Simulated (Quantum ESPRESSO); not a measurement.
Quadrupole interaction in BeSe (changed cell)

```yaml
crystal:
  lattice:
    - [0.00000, 2.63565, 2.55813]
    - [2.55813, 0.00000, 2.55813]
    - [2.55813, 2.63565, 0.00000]
  atoms:
    - { symbol: Be, position: [0.00000, 0.00000, 0.00000] }
    - { symbol: Se, position: [0.25000, 0.25000, 0.25000] }
```
The cell was made here from a computed Materials Project entry: strained by +2 % along the cube axis and by -1 % across it, atoms relaxed (PBE without dispersion, pw.x of a modified build of Quantum ESPRESSO, symmetry kept). The parent is BeSe in F-43m; whether this form has been observed was not checked. Stability against distortions was not tested.

Computed: field gradients by the PAW reconstruction of the field gradient on a scalar-relativistic PBE ground state (Quantum ESPRESSO, JTH datasets), 20 Ha, k-mesh 8×8×8 through Γ.

| site | site symmetry | Vzz (a.u.) | η_Q | ∣C_Q∣ (MHz) |
|---|---|---|---|---|
| Be (atom 1) | -4m2 | under 0.02 | – | under 0.25 (⁹Be) |
| Se (atom 2) | -4m2 | 0.136 | 0.00 | – |

Quadrupole moments taken as inputs (sizes, barn, from the tables of PySCF and pymatgen): ⁹Be 0.0529.

Principal values are ordered |Vxx| ≤ |Vyy| ≤ |Vzz|, η = (Vxx − Vyy)/Vzz, and C_Q = eQVzz/h is given by its size. Cores are frozen. Se had no test against all-electron runs.
